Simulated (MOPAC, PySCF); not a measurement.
Isomers of C2H3NO. Isolated molecules, 0 K electronic values unless said otherwise. One relaxed conformer stands for each flexible species; it need not be the lowest. Strings in code marks are SMILES.

Quantity: electronic energy of isomers of C2H3NO relative to `NC=C=O`, in kcal/mol. Semi-empirical values (MOPAC) are differences of heats of formation.

Level 1: PBE-D3(BJ)/def2-TZVP // B3LYP-D3(BJ)/def2-TZVP (PySCF)
Level 2: PBE/6-31G* // B3LYP-D3(BJ)/def2-TZVP (PySCF)
Level 3: AM1 // B3LYP-D3(BJ)/def2-TZVP (MOPAC)
Level 4: PM3 // B3LYP-D3(BJ)/def2-TZVP (MOPAC)

```tsv
species	level 1	level 2	level 3	level 4
`N=C=CO`	14.3	16.1	0.43	10.7
`[H]/N=C1\CO1`	11.1	7.44	31.2	31.1
`NC#CO`	30.7	34.6	16.8	19.9
```
